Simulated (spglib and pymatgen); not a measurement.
Input:

```cif
data_Ag3Mg3Nd3
_chemical_formula_sum 'Nd3 Mg3 Ag3'
_space_group_name_H-M_alt 'P 1'
_space_group_IT_number 1
_cell_length_a 7.79918
_cell_length_b 7.79918
_cell_length_c 4.27547
_cell_angle_alpha 90.000
_cell_angle_beta 90.000
_cell_angle_gamma 120.000
loop_
_space_group_symop_operation_xyz
  'x, y, z'
loop_
_atom_site_label
_atom_site_type_symbol
_atom_site_fract_x
_atom_site_fract_y
_atom_site_fract_z
_atom_site_occupancy
Nd1 Nd 0.58491 0.00000 0.00000 1
Nd2 Nd 0.41509 0.41509 0.00000 1
Nd3 Nd 0.00000 0.58491 0.00000 1
Mg1 Mg 0.23900 0.00000 0.50000 1
Mg2 Mg 0.76100 0.76100 0.50000 1
Mg3 Mg 0.00000 0.23900 0.50000 1
Ag1 Ag 0.33333 0.66667 0.50000 1
Ag2 Ag 0.66667 0.33333 0.50000 1
Ag3 Ag 0.00000 0.00000 0.00000 1
```

**Question.** Find the space group, the conventional cell and the occupied Wyckoff positions.

**Answer.** Hexagonal, point group -6m2, Pearson symbol hP9; the primitive cell holds 9 atoms. Sites, in one of the equivalent choices of origin:

Space group P-62m (No. 189); a = 7.7992 Å, b = 7.7992 Å, c = 4.2755 Å, α = 90.00°, β = 90.00°, γ = 120.00°

```
atom  site  symmetry       x       y       z
----  ----  --------  ------  ------  ------
Nd      3f       m2m  0.0000  0.5849  0.0000
Mg      3g       m2m  0.7610  0.7610  0.5000
Ag      2d      -6..  0.3333  0.6667  0.5000
Ag      1a      -62m  0.0000  0.0000  0.0000
```

Coordinates from mp-1209825 of the Materials Project (computed, not measured). By spglib and pymatgen, symprec 0.01 Å.
